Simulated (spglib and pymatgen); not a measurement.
**ErCoSi: a form to analyse**

Space group Pnma (No. 62); a = 6.790 Å, b = 4.132 Å, c = 6.835 Å, α = β = γ = 90.00°

| atom | site | symmetry | x | y | z |
|---|---|---|---|---|---|
| Er | 4c | .m. | 0.0180 | 0.7500 | 0.3101 |
| Co | 4c | .m. | 0.1455 | 0.2500 | 0.0631 |
| Si | 4c | .m. | 0.3041 | 0.2500 | 0.3934 |

Problem. List the spots of the zero-order Laue zone for the beam along [211].

Solution. one of each Friedel pair, out to 0.98 1/Å (kinematic intensities, thin crystal, no double diffraction; above 0.5 % of the strongest):

| hkl | g (1/Å) | d (Å) | I (%) |
|---|---|---|---|
| 0 1 -1 | 0.283 | 3.536 | 86 |
| 1 -1 -1 | 0.319 | 3.136 | 6.0 |
| 1 0 -2 | 0.328 | 3.053 | 8.9 |
| 1 1 -3 | 0.522 | 1.914 | 7.0 |
| 0 2 -2 | 0.566 | 1.768 | 12 |
| 2 -2 -2 | 0.638 | 1.568 | 95 |
| 2 0 -4 | 0.655 | 1.526 | 9.4 |
| 1 -3 1 | 0.755 | 1.324 | 3.9 |
| 1 2 -4 | 0.774 | 1.293 | 14 |
| 2 -3 -1 | 0.797 | 1.255 | 100 |
| 2 1 -5 | 0.825 | 1.212 | 4.1 |
| 0 3 -3 | 0.848 | 1.179 | 97 |
| 3 -2 -4 | 0.879 | 1.138 | 24 |
| 3 -1 -5 | 0.888 | 1.126 | 0.6 |
| 3 -3 -3 | 0.957 | 1.045 | 4.6 |
| 3 0 -6 | 0.983 | 1.018 | 2.7 |

Coordinates from mp-1102621 of the Materials Project (computed, not measured). Worked out with spglib and pymatgen to 0.01 Å.
